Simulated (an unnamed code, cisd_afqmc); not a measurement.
System: SbH2F, charge 0, singlet. SbH2F (SMILES [F][SbH2]).
B3LYP-D3(BJ)/def2-TZVP minimum from the unnamed code:
```
Sb
F 1 1.9370
H 1 1.7224 2 94.20
H 1 1.7224 3 90.28 2 94.23
```

Atomisation energy term by term, kcal/mol (programs: unnamed code, cisd_afqmc). UHF or UKS for unpaired electrons; spin-orbit terms are left out. Correlated methods leave the cores frozen (noble-gas shells, and filled d and f shells in the p block). Past Kr the def2 sets carry scalar-relativistic core potentials. AFQMC/CISD: phaseless, guided by CISD from CCSD amplitudes; bars are statistical, one sigma. Outlying blocks are dropped, and bars are widened where a walk drifts. Over all cases where full CI ran beside it in this data, AFQMC minus full CI had a median of +0.1 mEh and passed +0.4 mEh in a tenth of the cases. CBS(X,Y): correlation extrapolated as X^-3, Hartree-Fock from the larger set. A bracket is a step between two methods taken in the basis named. For partners of very few electrons the exact lower level stands in for a higher one. Spin-orbit terms, left out, reach several kcal/mol for Br and I, and more for heavier atoms.

```
term                                     basis  kcal/mol
------------------  --------------------------  --------
Hartree-Fock                        def2-QZVPP    141.92
CCSD correlation    CBS(def2-TZVPP,def2-QZVPP)     83.17
(T)                 CBS(def2-TZVPP,def2-QZVPP)      4.81
CCSDT(Q) - CCSD(T)                  def2-TZVPP      0.20
CCSDTQ - CCSDT(Q)                     def2-SVP     -0.04
sum: De                                            230.1
```

The step beyond CCSD(T) by other levels: CCSDTQ in def2-SVP 0.53; AFQMC/CISD in def2-SVP 0.72 ± 0.19; CCSDT(Q) in def2-SVP 0.57 kcal/mol.
